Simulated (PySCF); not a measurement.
Gas-phase reaction: SO2 + 2 F2 ⇌ SOF2 + F2O

Energies from PySCF, thermal terms from the rigid-rotor harmonic-oscillator model, ideal gas at 1 bar. The comparison is the NASA 1993 polynomial table, which mixes measured and estimated data. After a fit of one offset per element over all species, the range-separated, M06-2X, PBE0/def2-QZVP and CCSD(T)/def2-TZVPP enthalpies, where run, lie to one side of the table for SOF2 (-46 kJ/mol): a fault of the table's entry, another state or a shared error of the levels is possible; this was not checked at source. † marks an energy on the PBE0/def2-TZVP geometry and frequencies; other levels use their own. CCSD(T) freezes the core. All species are closed-shell singlets. For this reaction the table lies outside the span of B3LYP, CCSD(T), M06-2X, MP2, PBE0, r2SCAN, ωB97M-V, ωB97X-V in their largest bases here; which side is off was not settled. CCSD(T) isn't extrapolated to the basis-set limit. The table's entry may be an old estimate for SOF2, F2O (not checked at source). Warning, large T1 diagnostic: SO2 (CCSD(T)/def2-TZVPP†).

```json
[
 {"level": "table", "ΔH°(298 K), kJ": "-222.6"},
 {"level": "CCSD(T)/def2-TZVPP†", "ΔH°(298 K), kJ": "[?]"},
 {"level": "PBE/def2-SVP", "ΔH°(298 K), kJ": "-289.7"},
 {"level": "PBE/def2-TZVP†", "ΔH°(298 K), kJ": "[?]"},
 {"level": "PBE0/def2-QZVP†", "ΔH°(298 K), kJ": "[?]"},
 {"level": "ωB97M-V/def2-TZVP†", "ΔH°(298 K), kJ": "-299.2"},
 {"level": "ωB97X-V/def2-TZVP†", "ΔH°(298 K), kJ": "-303.2"}
]
```

**Question.** Fill in the missing entries.

**Answer.** 
- CCSD(T)/def2-TZVPP†, ΔH°(298 K), kJ: -261.6
- PBE/def2-TZVP†, ΔH°(298 K), kJ: -296.3
- PBE0/def2-QZVP†, ΔH°(298 K), kJ: -306.3
